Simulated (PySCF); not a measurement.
Gas-phase reaction: 6 CH3CHO (ethanal) → 4 C3H6 (propylene) + 3 O2

Energies from PySCF, thermal terms from the rigid-rotor harmonic-oscillator model, ideal gas at 1 bar. Table values come from the NASA 1993 polynomials. † marks an energy on the PBE0/def2-TZVP geometry and frequencies. CCSD(T) freezes the core. Open shells (unrestricted): O2 (multiplicity 3); the rest are closed-shell singlets. B3LYP is the form with VWN-RPA correlation. CCSD(T) isn't extrapolated to the basis-set limit; its ΔH°(298 K) is 1042.4 kJ in def2-SVP and 1053.4 kJ in def2-TZVPP. The harmonic model lacks anharmonicity and excited electronic states, which grow with temperature; levels with a mode under 35 cm⁻¹ are left out. Internal rotation in CH3CHO (ethanal), C3H6 (propylene) is treated as a harmonic vibration of one conformer, which makes the entropy rough.

ΔH° and ΔS° at 298 K: table 1076 kJ, 98 J/K; B3LYP/def2-TZVP† 1023 kJ, 100 J/K; BLYP/def2-TZVP† 1005 kJ, 100 J/K; CCSD(T)/def2-SVP† 1042 kJ, 100 J/K; CCSD(T)/def2-TZVPP† 1053 kJ, 100 J/K.

With the heat capacities included, give log10 K at 500, 600, 800, 1200, 2500 K for each.


| T (K) | table | B3LYP/def2-TZVP† | BLYP/def2-TZVP† | CCSD(T)/def2-SVP† | CCSD(T)/def2-TZVPP† |
|---|---|---|---|---|---|
| 500 | -107.2 | -101.6 | -99.7 | -103.6 | -104.8 |
| 600 | -88.4 | -83.8 | -82.2 | -85.4 | -86.4 |
| 800 | -64.8 | -61.4 | -60.3 | -62.7 | -63.4 |
| 1200 | -41.3 | -39.1 | -38.3 | -40.0 | -40.4 |
| 2500 | -16.6 | -16.0 | -15.6 | -16.4 | -16.6 |
Ten kJ in ΔG° is worth 1.04 decades in K at 500 K and 0.21 at 2500 K. Holding ΔH° and ΔS° at their 298 K values would give -17.3 (table), -16.1 (B3LYP/def2-TZVP†), -15.8 (BLYP/def2-TZVP†) at 2500 K.
